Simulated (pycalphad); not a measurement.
An equivalent pycalphad script:

```python
from pycalphad import Database, equilibrium, calculate, variables as v
import numpy as np
db = Database('COST507.tdb')
comps = ['LI', 'AL', 'VA']
phases = ['AL2LI3', 'AL4LI9', 'ALLI', 'BCC_A2', 'FCC_A1', 'LIQUID']
eq = equilibrium(db, comps, phases, {v.X('AL'): 0.0036, v.T: np.arange(600, 299, -10), v.P: 101325, v.N: 1}, output=['HM', 'SM'])
```

Source of the numbers: pycalphad with the COST 507 light-alloy database (1999); pressure 1 atm. The database dates from 1999; later assessments differ in places, in temperatures and in the compounds included. Phase fractions are per mole of atoms.

Results at three of the temperatures:

```
T = 550.00 K, P = 101325 Pa, N = 1 mol of atoms
G = -19119 J/mol, H = 9995 J/mol, S = 52.93 J/(mol K)  (SER reference)
chemical potentials (J/mol): Li -18954, Al -64776
phase             fraction      x(Li)      x(Al)
LIQUID              1.0000     0.9964     0.0036
```

```
T = 540.00 K, P = 101325 Pa, N = 1 mol of atoms
G = -18593 J/mol, H = 9696 J/mol, S = 52.39 J/(mol K)  (SER reference)
chemical potentials (J/mol): Li -18429, Al -63925
phase             fraction      x(Li)      x(Al)
LIQUID              1.0000     0.9964     0.0036
```

```
T = 510.00 K, P = 101325 Pa, N = 1 mol of atoms
G = -17046 J/mol, H = 8799 J/mol, S = 50.68 J/(mol K)  (SER reference)
chemical potentials (J/mol): Li -16886, Al -61404
phase             fraction      x(Li)      x(Al)
LIQUID              1.0000     0.9964     0.0036
```

Changes of the phase set, refined by bisection:

| T (°C) | phases above | phases below |
|---|---|---|
| 178.6 | liquid | bcc + liquid |
| 174.7 | bcc + liquid | AL4LI9 + bcc |

Database names, with the compositions (at.%) that they take in these runs: AL4LI9: Li 69 Al 31.
